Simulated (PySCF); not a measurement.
Gas-phase reaction: N2H2 + C4H10 (isobutane) + H2 ⇌ 2 (CH3)2NH

Method: PySCF energies (xtb for GFN2) plus ideal-gas RRHO corrections (1 bar). † marks an energy on the PBE0/def2-TZVP geometry and frequencies; other levels use their own. CCSD(T) freezes the core. 6-31G* has spherical d functions here. All species are closed-shell singlets. CCSD(T) isn't extrapolated to the basis-set limit. The harmonic model lacks anharmonicity and excited electronic states, which grow with temperature; levels with a mode under 35 cm⁻¹ are left out. Internal rotation in C4H10 (isobutane), (CH3)2NH is treated as a harmonic vibration of one conformer, which makes the entropy rough.

```
level               ΔE electronic, kJ  ΔH°(298 K), kJ  ΔS°(298 K), J/K  ΔG°(1200 K), kJ
------------------  -----------------  --------------  ---------------  ---------------
BLYP/def2-TZVP†                  -120             -89              -98               41
CCSD(T)/def2-SVP†                -119             -88              -98               42
GFN2-xTB                         -267            -237             -100             -105
HF/6-31G*                        -151            -117              -98               13
ωB97X-V/def2-TZVP†               -141            -110              -98               19
```
ΔH° is lowest at GFN2-xTB and highest at CCSD(T)/def2-SVP†. No reference value is set beside these.
